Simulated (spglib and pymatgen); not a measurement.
Dy(CoGe)2: a form to analyse

A powder of Dy(CoGe)₂ is tetragonal.

Simulated powder pattern, Ag Kα, λ = 0.560885 Å (kinematic, ideal powder, no thermal factors, no anomalous dispersion; the 18 strongest lines at most, above 1 %, up to 2θ = 30°):

```json
[
 {"2θ (°)": "8.81", "I/Imax (%)": "9.8"},
 {"2θ (°)": "11.62", "I/Imax (%)": "29"},
 {"2θ (°)": "12.65", "I/Imax (%)": "100"},
 {"2θ (°)": "12.82", "I/Imax (%)": "6.0"},
 {"2θ (°)": "13.27", "I/Imax (%)": "92"},
 {"2θ (°)": "16.46", "I/Imax (%)": "62"},
 {"2θ (°)": "17.33", "I/Imax (%)": "6.7"},
 {"2θ (°)": "18.04", "I/Imax (%)": "34"},
 {"2θ (°)": "20.81", "I/Imax (%)": "51"},
 {"2θ (°)": "20.92", "I/Imax (%)": "5.9"},
 {"2θ (°)": "22.57", "I/Imax (%)": "24"},
 {"2θ (°)": "23.36", "I/Imax (%)": "22"},
 {"2θ (°)": "24.52", "I/Imax (%)": "27"},
 {"2θ (°)": "25.80", "I/Imax (%)": "7.8"},
 {"2θ (°)": "26.16", "I/Imax (%)": "6.5"},
 {"2θ (°)": "26.65", "I/Imax (%)": "12"},
 {"2θ (°)": "26.96", "I/Imax (%)": "22"},
 {"2θ (°)": "29.67", "I/Imax (%)": "7.3"}
]
```

Q: Assign Miller indices and find the cell.

A: Centring I, a = b = 3.9188 Å, c = 10.0487 Å, α = β = γ = 90.00°. Lines: 8.81° (101), 11.62° (110), 12.65° (103), 12.82° (004), 13.27° (112), 16.46° (200), 17.33° (114), 18.04° (105), 20.81° (213), 20.92° (204), 22.57° (116), 23.36° (220), 24.52° (215), 25.80° (008), 26.16° (310), 26.65° (303), 26.96° (312), 29.67° (305). The structure behind the pattern has space group I4/mmm (No. 139); the lines alone need not fix it.

Coordinates from mp-19771 of the Materials Project (computed, not measured). By spglib and pymatgen, symprec 0.01 Å.
